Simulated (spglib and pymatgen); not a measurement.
Space group P4/mmm (No. 123); a = b = 4.1896 Å, c = 11.0286 Å, α = β = γ = 90.00°

| atom | site | symmetry | x | y | z |
|---|---|---|---|---|---|
| Dy | 2g | 4mm | 0.0000 | 0.0000 | 0.3054 |
| Ga | 4i | 2mm. | 0.0000 | 0.5000 | 0.1151 |
| Ga | 2e | mmm. | 0.0000 | 0.5000 | 0.5000 |
| Ga | 2h | 4mm | 0.5000 | 0.5000 | 0.3045 |
| Co | 1a | 4/mmm | 0.0000 | 0.0000 | 0.0000 |

The cell is strained by -3 % along [111]; perpendicular directions and fractional coordinates are kept.

**Question.** What space group results, and how do the sites split?

**Answer.** Monoclinic, point group 2/m (order 4, from 16), Pearson symbol mS22. (No energy is implied.) Sites in one of the equivalent settings:

Space group C2/m (No. 12); a = 5.8856 Å, b = 5.9250 Å, c = 10.7727 Å, α = 90.00°, β = 91.46°, γ = 90.00°

| atom | site | symmetry | x | y | z |
|---|---|---|---|---|---|
| Dy | 4i | m | 0.0000 | 0.0000 | 0.3054 |
| Ga | 8j | 1 | 0.2500 | 0.2500 | 0.1151 |
| Ga | 4f | -1 | 0.2500 | 0.2500 | 0.5000 |
| Ga | 4i | m | 0.0000 | 0.5000 | 0.3045 |
| Co | 2a | 2/m | 0.0000 | 0.0000 | 0.0000 |

Structure: Materials Project mp-1102381, relaxed with DFT. By spglib and pymatgen, symprec 0.01 Å.
